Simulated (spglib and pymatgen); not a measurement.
A powder of Zr$_{6}$FeSb$_{2}$ is hexagonal.

Simulated powder pattern, Mo Kα, λ = 0.71073 Å (kinematic, ideal powder, no thermal factors, no anomalous dispersion; the 18 strongest lines at most, above 1 %, up to 2θ = 45°):

```
2θ (°)  I/Imax (%)
------  ----------
15.25          100
16.04           66
16.42           83
18.21           42
19.52           42
21.93          8.8
22.20           24
24.61           17
27.51           29
27.98           14
28.87           57
30.16           21
35.27          8.9
36.00           17
42.08          9.9
43.33          9.8
44.41          8.3
44.86           11
```

Task: Index the lines and give the lattice centring and cell parameters.

Result: Centring P, a = 7.780 Å, b = 7.780 Å, c = 3.691 Å, α = 90.00°, β = 90.00°, γ = 120.00°. Lines: 15.25° (1 1 -2 1), 16.04° (2 1 -3 0), 16.42° (2 0 -2 1), 18.21° (3 0 -3 0), 19.52° (2 1 -3 1), 21.93° (3 1 -4 0), 22.20° (0002), 24.61° (3 1 -4 1)+(1 1 -2 2), 27.51° (2 1 -3 2), 27.98° (4 1 -5 0), 28.87° (3 2 -5 1)+(3 0 -3 2), 30.16° (4 1 -5 1), 35.27° (1 1 -2 3), 36.00° (4 1 -5 2)+(5 1 -6 1), 42.08° (6 1 -7 1), 43.33° (3 2 -5 3)+(5 3 -8 0), 44.41° (4 4 -8 1), 44.86° (5 2 -7 2)+(7 0 -7 1). The structure behind the pattern has space group P-62m (No. 189); the lines alone need not fix it.

The structure is the DFT-relaxed one (GGA, GGA+U or r2SCAN) of Materials Project entry mp-12962. Analysis: spglib and pymatgen, 0.01 Å.
